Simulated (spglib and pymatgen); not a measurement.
Space group I4₁/a, origin choice 1 (No. 88); a = b = 7.0435 Å, c = 15.3849 Å, α = β = γ = 90.00°

```csv
atom,site,symmetry,x,y,z
Tl,4b,-4..,0.0000,0.0000,0.5000
Tl,4a,-4..,0.0000,0.0000,0.0000
Cl,16f,1,0.2421,0.1655,0.0873
```

Question: Expand the sites to the full conventional cell.

Answer: 24 atoms, in fractional coordinates:

| atom | x | y | z |
|---|---|---|---|
| Tl | 0.0000 | 0.0000 | 0.5000 |
| Tl | 0.0000 | 0.5000 | 0.7500 |
| Tl | 0.5000 | 0.0000 | 0.2500 |
| Tl | 0.5000 | 0.5000 | 0.0000 |
| Tl | 0.0000 | 0.0000 | 0.0000 |
| Tl | 0.0000 | 0.5000 | 0.2500 |
| Tl | 0.5000 | 0.0000 | 0.7500 |
| Tl | 0.5000 | 0.5000 | 0.5000 |
| Cl | 0.1655 | 0.2579 | 0.3373 |
| Cl | 0.1655 | 0.7579 | 0.9127 |
| Cl | 0.2421 | 0.1655 | 0.0873 |
| Cl | 0.2421 | 0.6655 | 0.1627 |
| Cl | 0.2579 | 0.3345 | 0.5873 |
| Cl | 0.2579 | 0.8345 | 0.6627 |
| Cl | 0.3345 | 0.2421 | 0.8373 |
| Cl | 0.3345 | 0.7421 | 0.4127 |
| Cl | 0.6655 | 0.2579 | 0.4127 |
| Cl | 0.6655 | 0.7579 | 0.8373 |
| Cl | 0.7421 | 0.1655 | 0.6627 |
| Cl | 0.7421 | 0.6655 | 0.5873 |
| Cl | 0.7579 | 0.3345 | 0.1627 |
| Cl | 0.7579 | 0.8345 | 0.0873 |
| Cl | 0.8345 | 0.2421 | 0.9127 |
| Cl | 0.8345 | 0.7421 | 0.3373 |

Structure: Materials Project mp-27205, relaxed with DFT. Worked out with spglib and pymatgen to 0.01 Å.
